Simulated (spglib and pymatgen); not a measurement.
Simulated powder pattern, Cu Kα, λ = 1.54184 Å (kinematic, ideal powder, no thermal factors, no anomalous dispersion; the 14 strongest lines at most, above 1 %, up to 2θ = 90°):

| 2θ (°) | I/Imax (%) |
|---|---|
| 14.05 | 100 |
| 15.92 | 98 |
| 19.35 | 45 |
| 20.11 | 50 |
| 21.92 | 40 |
| 22.16 | 70 |
| 23.18 | 65 |
| 24.21 | 45 |
| 24.46 | 44 |
| 25.73 | 40 |
| 25.97 | 57 |
| 26.27 | 97 |
| 27.54 | 52 |
| 31.01 | 72 |

### Question
Pick the candidate that matches the pattern.
A. CsMoPO6, Fddd, origin choice 1 (No. 70), a = 11.1982 Å, b = 12.9852 Å, c = 16.3534 Å, α = β = γ = 90.00°
B. CsP2H5O8, P-1 (No. 2), a = 6.9916 Å, b = 8.0079 Å, c = 8.1843 Å, α = 76.17°, β = 69.49°, γ = 86.99°
C. CsTb(PO3)4, P2₁ (No. 4), a = 7.1106 Å, b = 9.1729 Å, c = 8.8094 Å, α = γ = 90.00°, β = 99.98°
D. TbGd(PO4)2, I-4m2 (No. 119), a = b = 7.0190 Å, c = 6.1173 Å, α = β = γ = 90.00°

### Answer
C, CsTb(PO3)4, P2₁ (No. 4), a = 7.1106 Å, b = 9.1729 Å, c = 8.8094 Å, α = γ = 90.00°, β = 99.98°

Other candidates: TbGd(PO4)2, DFT-relaxed, Materials Project mp-1217539; CsMoPO6, DFT-relaxed, Materials Project mp-18527; CsP2H5O8, DFT-relaxed, Materials Project mp-1198194.

Structure: Materials Project mp-17128, relaxed with DFT. By spglib and pymatgen, symprec 0.01 Å.
